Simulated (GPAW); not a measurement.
## 1 ML Fe on Au(001), 3 substrate layers: exchange couplings by hand from total energies

Can a spin model with one coupling foretell the energy of a further order of 1 ML Fe on Au(001), 3 substrate layers?

Program: GPAW 26.7.0. Level of theory: PBE; plane waves with GPAW's PAW setups, scalar-relativistic. Results are calculated unless marked as measured.

## Step 1: Starting point

The cell holds 4 atoms: 3 Au and 1 Fe. Cell: a = 2.878 Å, b = 2.878 Å, c = 19.843 Å, α = 90.0°, β = 90.0°, γ = 90.0°. pseudomorphic film on the substrate's lattice, hard-sphere layer spacings, unrelaxed, 14 A of vacuum. Vacuum lies along c.

## Step 2: The parallel order

All energies count from this run.

File order1.py:

```python
import json
import numpy as np
from ase import Atoms
from ase.parallel import paropen, parprint
from gpaw import GPAW

atoms = Atoms(['Au', 'Au', 'Au', 'Fe'],
    cell=[[2.877925, 0.0, 0.0],
         [0.0, 2.877925, 0.0],
         [0.0, 0.0, 19.842899]],
    scaled_positions=[[0.0, 0.0, 0.352771],
         [0.5, 0.5, 0.455327],
         [0.0, 0.0, 0.557882],
         [0.5, 0.5, 0.647229]],
    pbc=True,
    magmoms=[0.0, 0.0, 0.0, 2.8])
atoms.calc = GPAW(mode={'name': 'pw', 'ecut': 500},
    xc='PBE',
    kpts={'size': (12, 12, 1), 'gamma': True},
    occupations={'name': 'fermi-dirac', 'width': 0.05},
    convergence={'density': 1e-05, 'energy': 1e-05},
    maxiter=250,
    symmetry={'tolerance': 1e-4},
    txt='order1.txt')
e = atoms.get_potential_energy(force_consistent=True)
res = {'free_energy': e, 'energy_sigma0': atoms.get_potential_energy(), 'fermi_energy': atoms.calc.get_fermi_level()}
res['moments'] = atoms.get_magnetic_moments().tolist()
res['total'] = atoms.get_magnetic_moment()
parprint('site moments (muB):', np.round(res['moments'], 3))
parprint(f"total moment: {res['total']:.3f} muB")
parprint(f'free energy: {e:.6f} eV')
atoms.calc.write('order1.gpw')
with paropen('results.json', 'w') as f:
    json.dump(res, f)
```

Run with:

```sh
$ OMP_NUM_THREADS=1 mpirun -n 8 gpaw python order1.py > order1.log
```

Numbers of over 12 decimals in the logs are rounded to 6 here.

The program printed:

```text
site moments (muB): [-0.009 -0.02   0.034  2.972]
total moment: 3.036 muB
free energy: -16.409005 eV

--- order1.txt ---
Input parameters:
  mode=PW(ecut=500),
  convergence={'density': 1e-05, 'energy': 1e-05},
  kpts=MonkhorstPack(size=(12, 12, 1), gamma=True),
  maxiter=250,
  occupations=Occupations(name='fermi-dirac', width=0.05),
  symmetry=Symmetry(tolerance=0.0001),
  xc=XC(name='PBE')

[...]
|         16 |        -1.578 |     1.000 |        -1.020 |     1.000 |
|         17 |        -1.225 |     1.000 |        -0.909 |     1.000 |
[...]
|         27 |         7.323 |     0.000 |         7.358 |     0.000 |
|         28 |         8.396 |     0.000 |         8.490 |     0.000 |
|         29 |        11.038 |     0.000 |        11.082 |     0.000 |
|         30 |        11.349 |     0.000 |        11.464 |     0.000 |

No gap
No difference between direct/indirect transitions

[key lines of the parts left out:]
Free energy:     -16.409005
Converged in 21 steps
dipole moment: (-19.750560, -19.750560, 0.066015)  # |e|*Ang
Fermi level: 0.999
```

Run time: 19 s. Hardware: 8 MPI ranks of Intel Xeon 6975P-C (Granite Rapids), shared host; peak memory 1.9 GiB.

Spin moment in the augmentation sphere by atom:

```csv
atom,spin moment in the augmentation sphere (μB)
Au1,-0.01
Au2,-0.02
Au3,0.03
Fe4,2.97
```

This step gave:

| Property | Result |
| --- | --- |
| magnetization | 3.036 μB |
| final state | ferromagnetic |

After 21 cycles the largest moment stands at 2.97 μB.

## Step 3: The orders used for the fit

The other orders were run with the same settings, on meshes that hold the same points. Free energies (smearing 0.05 eV, its entropy term included) are divided by the number of Fe atoms; q is in fractions of the reciprocal vectors of the first run's cell.

```csv
order,atoms,mesh,free energy (eV),eV per Fe,largest moment (μB)
F +,4,12×12×1,-16.4090,-16.4090,2.97
"AF q=(0,1/2,0) +-",8,12×6×1,-32.5309,-16.2655,2.96
```

## Step 4: Counting neighbours

With E = −Σ J e_i·e_j over ordered pairs of unit vectors, turning a neighbour from parallel to opposed costs 2J a Fe atom. So an order lies 2 Σ n J over the parallel one, n being the opposed neighbours in each shell.

```csv
shell,distance (Å),neighbours,"opposed in AF q=(0,1/2,0) +-","opposed in AF q=(1/2,1/2,0) +-"
J1,2.88,4,2,4
J2,4.07,4,4,0
```

Only J1 is kept.

## Step 5: Solving

```
2 × 2 × J1 = +143.54 meV    (AF q=(0,1/2,0) +-)
J1 = +35.88 meV
```

## Step 6: The test

The couplings now give the orders that were left out:

```
2 × 4 × (+35.88) = +287.04 meV    (AF q=(1/2,1/2,0) +-)
```

The runs themselves:

```csv
order,atoms,mesh,free energy (eV),eV per Fe,largest moment (μB),over the parallel order (meV),foretold (meV)
"AF q=(1/2,1/2,0) +-",8,6×12×1,-32.4185,-16.2092,2.99,+199.76,+287.04
```

## Step 7: One more shell

The miss asks for the next shell, which takes one more order into the fit and leaves none for a test.

```
2 × 2 × J1 + 2 × 4 × J2 = +143.54 meV    (AF q=(0,1/2,0) +-)
2 × 4 × J1 = +199.76 meV    (AF q=(1/2,1/2,0) +-)
J1 = +24.97 meV
J2 = +5.46 meV
```

## Step 8: What came out

| Property | Result |
| --- | --- |
| J1 (Fe–Fe at 2.88 Å) | 35.9 meV |
| largest miss on the orders left out | 87 meV |
| J1 with 2 shells | 25.0 meV |
| J2 with 2 shells | 5.46 meV |

What this shows: The model misses the order left out by 87 meV, 44 % of the span of the orders, so it fails: these couplings alone don't describe the crystal. With the next shell added the couplings are J1 = +24.97 and J2 = +5.46 meV, untested. The first dropped shell that the test feels is J2 at 4.07 Å. The site moments spread by 1.00 % over the orders. In a metal couplings reach far, and the mesh was not tested. The couplings are effective ones: further shells with opposed neighbours are folded into them or show in the miss. No mean-field temperature is given: it needs a model that holds, an unfrustrated order and couplings in all three dimensions.

[Logs and program files are shortened in this print: banners, set-up blocks, solver, clock and traceback lines can be left out without a mark of their own.]

[Logs are printed without paths, hosts, clocks, repeated set-up lines and the standing remarks that a program may print on its own settings, such as how far it seeks lower states.]

[Hosts, paths, dates, database ids (printed as entryN), source tags and the programs' standing remarks are cut or masked in the printed files.]

[Where a cell is said to come from a database of computed structures, the database is the Materials Project.]
